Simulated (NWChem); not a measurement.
Molecule: C$_{2}$H$_{8}$Si$_{2}$; SMILES C1C[SiH2][SiH2]1

```xyz
12

C      0.7319    -0.2582     1.2499
C     -0.7319     0.2582     1.2499
Si    -1.1649    -0.0935    -0.5864
Si     1.1649     0.0935    -0.5864
H      0.7494    -1.3520     1.3966
H      1.3758     0.1836     2.0274
H     -0.7494     1.3520     1.3966
H     -1.3758    -0.1836     2.0274
H     -2.1063     0.8408    -1.2783
H     -1.6460    -1.4976    -0.7863
H      1.6460     1.4976    -0.7863
H      2.1063    -0.8408    -1.2783
```
Atoms are numbered in this order, from 1.

Program: NWChem. The geometry was optimised at PBE0/def2-SVP. GIAO values for the isolated, static molecule; σ is the absolute isotropic shielding, δ = σ(reference) − σ with the isolated reference molecule computed at the same levels (13C: tetramethylsilane, 1H: tetramethylsilane, 29Si: tetramethylsilane).

For level KT2/pcSseg-1:

| Item | Value |
|---|---|
| δ C1 (ppm) | 14.7 |
| δ Si3 (ppm) | -47.4 |
| δ H9 (ppm) | 4.64 |
| δ H10 (ppm) | 4.53 |

Problem. What are these values for level LDA (Slater exchange, VWN5)/pcSseg-1?

Solution. δ C1 (ppm): 12.8
δ Si3 (ppm): -52.7
δ H9 (ppm): 4.84
δ H10 (ppm): 4.76
